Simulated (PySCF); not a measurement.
Gas-phase reaction: SnH2Cl2 + 2 HCl + 4 HO2 ⇌ SnCl4 + 4 H2O2

Energies from PySCF (xtb for GFN2), thermal terms from the rigid-rotor harmonic-oscillator model, ideal gas at 1 bar. S°(298 K) at PBE0/def2-TZVP differs from the NASA 1993 table for H2O2 (-8 J/mol/K); whether the harmonic model or the table's entry is off was not settled. † marks an energy on the PBE0/def2-TZVP geometry and frequencies; other levels use their own. CCSD(T) freezes the core. Open shells (unrestricted): HO2 (multiplicity 2); the rest are closed-shell singlets. GFN2 has no spin-polarisation term. B3LYP is the form with VWN-RPA correlation. Sn: scalar-relativistic def2 core potential, no spin-orbit coupling. No R ln 2 is added for the mirror-image form of H2O2. SnH2Cl2: computed as isolated molecules; such fragments, hydroxides, amides, oligomers or adducts are transient or little studied in the gas. CCSD(T) isn't extrapolated to the basis-set limit; its ΔH°(298 K) is -626.0 kJ in def2-SVP and -684.4 kJ in def2-TZVPP. The harmonic model lacks anharmonicity and excited electronic states, which grow with temperature; levels with a mode under 35 cm⁻¹ are left out. Internal rotation in H2O2 is treated as a harmonic vibration of one conformer, which makes the entropy rough. Soft modes under 120 cm⁻¹ make the harmonic entropy rough for SnH2Cl2, SnCl4. Warning, point group unlike the PBE0 one: H2O2 (GFN2-xTB).

ΔH° and ΔS° at 298 K: B3LYP/def2-TZVP† -602 kJ, -328 J/K; CCSD(T)/def2-SVP† -626 kJ, -328 J/K; GFN2-xTB -1128 kJ, -306 J/K; HF/def2-TZVP† -387 kJ, -328 J/K.

Problem. With the heat capacities included, give log10 K (1 bar) at 500, 600, 800, 1400, 2500 K from B3LYP/def2-TZVP†, CCSD(T)/def2-SVP†, GFN2-xTB, HF/def2-TZVP†.

Solution. 
```tsv
T (K)	B3LYP/def2-TZVP†	CCSD(T)/def2-SVP†	GFN2-xTB	HF/def2-TZVP†
500	45.7	48.3	101.9	23.3
600	35.3	37.4	82.3	16.6
800	22.2	23.8	57.7	8.2
1400	5.5	6.4	26.3	-2.5
2500	-4.1	-3.6	8.0	-8.6
```
